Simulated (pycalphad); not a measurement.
Computed with pycalphad from the COST 507 light-alloy database (1999), at 1 atm. These are 1990s assessments: newer ones move some temperatures and phases. Phase fractions are per mole of atoms.

Give the equilibrium state of Zn-58.45Mg (wt.%) at 157 °C.


```
T = 430.00 K, P = 101325 Pa, N = 1 mol of atoms
G = -18924 J/mol, H = -338 J/mol, S = 43.22 J/(mol K)  (SER reference)
chemical potentials (J/mol): Zn -34803, Mg -14729
phase             fraction      x(Zn)      x(Mg)
HCP_A3              0.6074     0.0080     0.9920
MGZN                0.3926     0.5200     0.4800
```

Give the equilibrium state of Zn-58.45Mg (wt.%) at 357 °C.

LIQUID, fraction 0.719, with 48.9 Mg wt.%; HCP_A3, fraction 0.281, with 92.7 Mg wt.%.

Database names, with the compositions (at.%) that they take in these runs: MGZN: Zn 52 Mg 48. HCP_A3 is hcp.
